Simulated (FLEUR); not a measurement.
Input and output of a self-consistent single point for C (P1, 4 atoms in the cell) (FLEUR).

Computed with PBE, all-electron FLAPW (FLEUR), scalar-relativistic valence.

The change in words: atoms moved at random. Reference geometry:
```yaml
crystal:
  lattice:
    - [1.23000, -2.13042, 0.00000]
    - [1.23000, 2.13042, 0.00000]
    - [0.00000, 0.00000, 6.71000]
  atoms:
    - { symbol: C, position: [0.00000, 0.00000, 0.25000] }
    - { symbol: C, position: [0.00000, 0.00000, 0.75000] }
    - { symbol: C, position: [0.33333, 0.66667, 0.25000] }
    - { symbol: C, position: [0.66667, 0.33333, 0.75000] }
```

Reference input (self-consistent single point, DFT, PBE, all-electron FLAPW (FLEUR), scalar-relativistic valence): Kmax = 4.7 1/bohr; GmaxXC = 18.8 1/bohr; xcFunctional = pbe; jspins = 1; l_soc = F; mode = gauss; fermiSmearingEnergy = 0.00499791 Htr; mesh (inpgen div1-3) = 15 15 5; inpgen gamma flag = false; Gmax = 18.8 1/bohr; numbands = 0; maxIterBroyd = 40. This run's input differs from it in these lines:

```diff
@@ -5,4 +5,4 @@
 0.5000000000 0.8660254038 0.0000000000
-0.0000000000 0.0000000000 2.7276422785
-4.6487262630
+0.0000000000 0.0000000000 2.7276425922
+4.6487257284
 1.0 1.0 1.0
@@ -10,6 +10,6 @@
 4
-6 -0.0000000000 -0.0000000000 0.2500000000
-6 -0.0000000000 -0.0000000000 0.7500000000
-6 0.3333333333 0.6666666667 0.2500000000
-6 0.6666666667 0.3333333333 0.7500000000
+6 0.0044060000 -0.0029400000 0.2408740000
+6 -0.0040890000 0.0066350000 0.7525020000
+6 0.3413930000 0.6780310000 0.2530380000
+6 0.6582900000 0.3182740000 0.7535860000
 
@@ -45,5 +45,5 @@
          <bravaisMatrix>
-            <row-1>    2.3243631315000002    -4.0259150390702407     0.0000000000000000</row-1>
-            <row-2>    2.3243631315000002     4.0259150390702407     0.0000000000000000</row-2>
-            <row-3>    0.0000000000000000     0.0000000000000000    12.6800622961321103</row-3>
+            <row-1>    2.3243628641999998    -4.0259145760930588     0.0000000000000000</row-1>
+            <row-2>    2.3243628641999998     4.0259145760930588     0.0000000000000000</row-2>
+            <row-3>    0.0000000000000000     0.0000000000000000    12.6800622962398091</row-3>
          </bravaisMatrix>
@@ -66,4 +66,3 @@
       <atomGroup species="Carbon (C)">
-         <relPos label="                   1">.0000000000 .0000000000 1.000/4.000</relPos>
-         <relPos label="                   2">.0000000000 .0000000000 -1.000/4.000</relPos>
+         <relPos label="                   1">.0044060000 -.0029400000 .2408740000</relPos>
          <force calculate="T" relaxXYZ="TTT"/>
@@ -71,4 +70,11 @@
       <atomGroup species="Carbon (C)">
-         <relPos label="                   3">1.000/3.000 -1.000/3.000 1.000/4.000</relPos>
-         <relPos label="                   4">-1.000/3.000 1.000/3.000 -1.000/4.000</relPos>
+         <relPos label="                   2">-.0040890000 .0066350000 -.2474980000</relPos>
+         <force calculate="T" relaxXYZ="TTT"/>
+      </atomGroup>
+      <atomGroup species="Carbon (C)">
+         <relPos label="                   3">.3413930000 -.3219690000 .2530380000</relPos>
+         <force calculate="T" relaxXYZ="TTT"/>
+      </atomGroup>
+      <atomGroup species="Carbon (C)">
+         <relPos label="                   4">-.3417100000 .3182740000 -.2464140000</relPos>
          <force calculate="T" relaxXYZ="TTT"/>
```

Output (repeated stretches shortened):

```
 Iteration:     1   Distance:      23.73982103 me/bohr^3
 Iteration:     2   Distance:      22.29408421 me/bohr^3
 Iteration:     3   Distance:       4.34070081 me/bohr^3
 Iteration:     4   Distance:       1.82713089 me/bohr^3
 Iteration:     5   Distance:       0.30287228 me/bohr^3
   [... 8 lines left out ...]
 Iteration:    14   Distance:       0.00003321 me/bohr^3
 Iteration:    15   Distance:       0.00001414 me/bohr^3
 Iteration:    16   Distance:       0.00001103 me/bohr^3
 Iteration:    17   Distance:       0.00000171 me/bohr^3
 Reset of history
 Run finished successfully
 Stop message:
   Structural relaxation: new displacements generated

[file out, last iteration]
             iter=     18
[...]
          total density-effective poten   -2.2966544278E+02
          total charge density-energy d   -2.1628769318E+01
 Updated energy parameters for spin:           1
[...]
 fermi energy and band-weighting factors:

[...]
FERMIE:
          first approx. to ef    (T=0)  :   0.237568 htr   (energy of the highest occ. eigenvalue)
          number of occ. states  (T=0)  :       4504
          first approx. to seigv (T=0)  :  -1.533356 htr
          sum of weights of occ. states :   8.000000
          sum of semicore charge        :   0.000000 e
          fermi energy=   0.24034 har   work function=  -6.54004 ev
          number of valence electrons=  16.00001
   [... lines left out ...]
     k-point=  238
     k-point=  239
     k-point=  240
     k-point=  241
     k-point=  242
     k-point=  243
     k-point=  244
     k-point=  245
     k-point=  246
     k-point=  247
     k-point=  248
     k-point=  249
     k-point=  250
     k-point=  251
     k-point=  252
     k-point=  253
     k-point=  254
     k-point=  255
     k-point=  256
     k-point=  257
     k-point=  258
     k-point=  259
     k-point=  260
```

The run converged in 17 iterations. FLEUR gives forces in its relaxation mode, with a further iteration, so its stop message speaks of a relaxation. Against the reference run the total energy goes up by 36.3 meV/atom and the largest force goes from 0.000 to 2.568 eV/Å.

The starting cell has typed, rounded lattice constants, without a prior relaxation at this level. For this run, on top of that: atoms moved at random. Values depend on the basis (sphere radii, cutoffs, local orbitals), which need not be converged. Forces in this geometry exceed 1 eV/Å.

Cost on one core of a shared machine: roughly 10 min.
